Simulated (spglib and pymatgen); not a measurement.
Zr$_{9}$CoMo$_{4}$ in P6₃/mmc

Space group P6₃/mmc (No. 194); a = b = 8.807 Å, c = 8.444 Å, α = β = 90.00°, γ = 120.00°

```
atom  site  symmetry       x       y       z
----  ----  --------  ------  ------  ------
Zr      6h       mm2  0.5425  0.0849  0.2500
Zr     12k       .m.  0.2009  0.4019  0.0578
Co      2c      -6m2  0.3333  0.6667  0.2500
Mo      2a      -3m.  0.0000  0.0000  0.0000
Mo      6h       mm2  0.2209  0.1105  0.2500
```

**Question.** How many optical modes are there at Γ, of which symmetry, and which show in IR and Raman spectra?

**Answer.** Point group 6/mmm, 28 atoms in the primitive cell, 84 modes. Γ = 4A1g + 3A2g + 5B1g + B2g + 5E1g + 8E2g + A1u + 6A2u + 3B1u + 5B2u + 9E1u + 6E2u. Acoustic: A2u + E1u. IR active: 5A2u + 8E1u. Raman active: 4A1g + 5E1g + 8E2g. Silent: 3A2g + 5B1g + B2g + A1u + 3B1u + 5B2u + 6E2u. (Labels as in phonopy's character tables, standard setting.)

The structure is the DFT-relaxed one (GGA, GGA+U or r2SCAN) of Materials Project entry mp-1005986. Worked out with spglib and pymatgen to 0.01 Å.
